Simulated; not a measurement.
Input file for the program: U-CCSD(T)/def2-SVP on H2I2Si (SMILES I[SiH2]I), a point of a bond scan (R = 4.713 Å). Elements past Kr take the def2 small-core potentials; no spin–orbit coupling. The run froze 23 orbitals, filled d shells among them.

Input for the program:
```yaml
crystal:
  periodic: [false, false, false]
  atoms:
    - {symbol: Si, position_ang: [-0.01220099, -1.17808406, 0.03943979]}
    - {symbol: I, position_ang: [2.02978943, 0.17319391, 0.01774177]}
    - {symbol: I, position_ang: [-2.02578381, 0.21357461, -0.03068998]}
    - {symbol: H, position_ang: [-0.08481152, -3.68604073, 4.02864907]}
    - {symbol: H, position_ang: [-0.00659228, -2.04373402, -1.15197011]}
basis:
  gaussian:
    orbitals: def2-SVP
correlation: {method: ccsd_t, electrons: outside_noble_gas}
scf: {omitted_lower_state_checks: [cluster_reference]}
magnetization: {spin_polarized: true, initial_magnetization: 0}
```

The log:

```
WARN dft: RAYON_NUM_THREADS=4 ignored (pool sized by the plan → 4); use --threads N
Functional definition: HF
these checks for a lower state are left out or cut short: cluster_reference
integrals: 0.13 GiB planned
940 factors; integrals over basis functions are off by at most 9.9e-4 eV
mean field: 0.51 GiB planned
mean field evaluation 1: about -24025.7543 eV, gradient 1.7e1 eV
mean field evaluation 2: about -24025.7754 eV, gradient 1.7e1 eV
mean field evaluation 4: about -24030.3091 eV, gradient 4.3e0 eV
mean field evaluation 8: about -24030.6809 eV, gradient 4.7e-1 eV
mean field evaluation 16: about -24031.3859 eV, gradient 4.4e0 eV
mean field evaluation 32: about -24034.9674 eV, gradient 3.2e-1 eV
mean field evaluation 64: about -24027.4469 eV, gradient 9.5e0 eV
mean field evaluation 96: about -24029.5343 eV, gradient 6.7e0 eV
mean field evaluation 128: about -24030.6848 eV, gradient 8.4e-5 eV
mean field -24034.97195259 eV, -883.2689277685 hartree, gradient 6.6e-6 eV, S^2 1.006334; 5 other end points of the search recorded, 0 dependent functions left out
23 core orbitals not correlated
reference -24034.97195259 eV, -883.2689277685 hartree; 10, 10 occupied and 47, 47 virtual orbitals, 940 factors
second order -7.36915695 eV of doubles, -0.00000000 eV of singles
coupled cluster: 0.29 GiB planned
cycle   1  -7.94079609 eV  change   -5.7e-1 eV  update   7.8e-2
cycle   2  -8.16059641 eV  change   -2.2e-1 eV  update   2.5e-2
cycle   3  -8.20771455 eV  change   -4.7e-2 eV  update   1.4e-2
cycle   4  -8.20605410 eV  change    1.7e-3 eV  update   5.9e-3
cycle   5  -8.20602778 eV  change    2.6e-5 eV  update   2.7e-3
cycle   6  -8.20625796 eV  change   -2.3e-4 eV  update   8.9e-4
cycle   7  -8.20647351 eV  change   -2.2e-4 eV  update   3.5e-4
cycle   8  -8.20652306 eV  change   -5.0e-5 eV  update   1.3e-4
cycle   9  -8.20650723 eV  change    1.6e-5 eV  update   8.0e-5
cycle  10  -8.20651100 eV  change   -3.8e-6 eV  update   5.8e-5
cycle  11  -8.20651584 eV  change   -4.8e-6 eV  update   5.0e-5
cycle  12  -8.20652173 eV  change   -5.9e-6 eV  update   4.3e-5
cycle  13  -8.20651210 eV  change    9.6e-6 eV  update   3.4e-5
cycle  14  -8.20651049 eV  change    1.6e-6 eV  update   1.9e-5
coupled cluster: 0.29 GiB planned
perturbative correction -0.22830469 eV, -0.0083900425 hartree
Total energy: -24043.40676776 eV, -883.5789015089 hartree
Checks for a lower state left out: cluster_reference
```

The calculation finished and met its thresholds. Its determinant has ⟨S²⟩ = 1.01, a mixture of spin states.

Cost: about 24 core-seconds (a rough figure).
